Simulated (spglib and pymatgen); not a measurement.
# CaB₂H₄O₆ structure problem

```cif
data_H16B8Ca4O24
_chemical_formula_sum 'Ca4 B8 H16 O24'
_space_group_name_H-M_alt 'C2/c'
_space_group_IT_number 15
_space_group_name_Hall '-C 2yc'
_cell_length_a 10.13463
_cell_length_b 9.76861
_cell_length_c 4.42759
_cell_angle_alpha 90.000
_cell_angle_beta 91.060
_cell_angle_gamma 90.000
loop_
_atom_site_label
_atom_site_type_symbol
_atom_site_symmetry_multiplicity
_atom_site_Wyckoff_symbol
_atom_site_fract_x
_atom_site_fract_y
_atom_site_fract_z
_atom_site_occupancy
Ca1 Ca 4 e 0.00000 0.20784 0.75000 1
B1 B 8 f 0.20892 0.06762 0.31107 1
H1 H 8 f 0.38481 0.02452 0.12958 1
H2 H 8 f 0.20315 0.27466 0.21618 1
O1 O 8 f 0.16738 0.04880 0.62415 1
O2 O 8 f 0.35802 0.08298 0.30162 1
O3 O 8 f 0.14305 0.19646 0.20167 1
```

Problem. List the strongest reflections for Cu Kα radiation (λ = 1.54184 Å).

Solution. Simulated powder pattern, Cu Kα, λ = 1.54184 Å (kinematic, ideal powder, no thermal factors, no anomalous dispersion; the 30 strongest lines at most, above 1 %, up to 2θ = 90°):

```csv
2θ (°),d (Å),I/Imax (%),hkl
12.59,7.033,54,(110)
23.61,3.768,30,(-1 1 1)
23.89,3.725,53,(111)
25.33,3.516,100,(220)
27.19,3.280,18,(021)
28.80,3.100,35,(130)
32.31,2.771,19,(-2 2 1)
32.73,2.736,18,(221)
34.35,2.611,46,(-3 1 1)
34.94,2.568,33,(311)
35.25,2.546,9.0,(-1 3 1)
35.44,2.533,23,(131)
40.10,2.249,14,(420)
40.77,2.213,49,(002)
43.45,2.083,48,(-3 3 1)
43.94,2.061,43,(331)
44.91,2.018,22,(-4 2 1)
44.96,2.016,9.7,(022)
45.00,2.015,18,(202)
45.54,1.992,11,(421)
45.72,1.984,12,(510)
45.92,1.976,19,(-2 4 1)
47.39,1.918,28,(150)
48.30,1.884,12,(-2 2 2)
50.53,1.806,9.0,(-1 3 2)
52.02,1.758,12,(151)
54.32,1.689,19,(600)
56.57,1.627,17,(441)
57.80,1.595,12,(531)
64.38,1.447,17,(152)
```

Coordinates from mp-696618 of the Materials Project (computed, not measured). (spglib and pymatgen; tolerance 0.01 Å.)
